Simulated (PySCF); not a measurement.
Gas-phase reaction: 2 GeO + O2 = 2 GeO2

Computed with PySCF and rigid-rotor harmonic-oscillator thermochemistry at 1 bar. † marks an energy on the PBE0/def2-TZVP geometry and frequencies; other levels use their own. MP2 and CCSD(T) freeze the core. 6-31G* has spherical d functions here. Open shells (unrestricted): O2 (multiplicity 3); the rest are closed-shell singlets. B3LYP is the form with VWN-RPA correlation. Ge: all electrons, no relativistic terms. GeO2: computed as isolated molecules; such fragments, hydroxides, amides, oligomers or adducts are transient or little studied in the gas. MP2 isn't extrapolated to the basis-set limit; its ΔH°(298 K) is -79.1 kJ in def2-SVP and -166.0 kJ in def2-TZVPP. CCSD(T) isn't extrapolated to the basis-set limit; its ΔH°(298 K) is -27.1 kJ in def2-SVP and -108.9 kJ in def2-TZVPP. The harmonic model lacks anharmonicity and excited electronic states, which grow with temperature; levels with a mode under 35 cm⁻¹ are left out. Warning, large T1 diagnostic: GeO, GeO2 (CCSD(T)/def2-TZVPP†).

ΔH° and ΔS° at 298 K: B3LYP/6-31G* 9 kJ, -160 J/K; BLYP/def2-TZVP† -76 kJ, -164 J/K; CCSD(T)/def2-TZVPP† -109 kJ, -164 J/K; MP2/def2-SVP† -79 kJ, -164 J/K; PBE/def2-TZVP† -104 kJ, -164 J/K; PBE0/def2-QZVP† -77 kJ, -164 J/K.

Task: With the heat capacities included, give log10 K (1 bar) at 1000, 1400, 1600, 1800, 2500 K from B3LYP/6-31G*, BLYP/def2-TZVP†, CCSD(T)/def2-TZVPP†, MP2/def2-SVP†, PBE/def2-TZVP†, PBE0/def2-QZVP†.

Result: 
```tsv
T (K)	B3LYP/6-31G*	BLYP/def2-TZVP†	CCSD(T)/def2-TZVPP†	MP2/def2-SVP†	PBE/def2-TZVP†	PBE0/def2-QZVP†
1000	-8.5	-4.4	-2.6	-4.2	-2.9	-4.3
1400	-8.2	-5.3	-4.1	-5.2	-4.3	-5.3
1600	-8.1	-5.6	-4.5	-5.5	-4.7	-5.6
1800	-8.0	-5.8	-4.9	-5.7	-5.0	-5.8
2500	-7.8	-6.3	-5.6	-6.2	-5.7	-6.2
```
